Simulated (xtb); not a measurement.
xtb input:

```bash
xtb mol.xyz --gfn 2 --ohess tight --chrg 1 --uhf 0
```
mol.xyz:
```
7

C     -0.29981715     0.58626652    -0.04116574
C     -0.27131152    -0.93080605    -0.03710216
O      0.76036364     1.22093161    -0.02218646
H     -1.25025290     1.10213996    -0.02634386
O     -1.29028445    -1.51438212    -0.06267091
H      0.69705872    -1.32571354    -0.02973414
H      1.65334697     0.78970080     0.21783873
```

Problem. Which total energy does the run end on?

Solution. -13.36293 Eh (GFN2-xTB).

It need not be the lowest isomer of its formula.
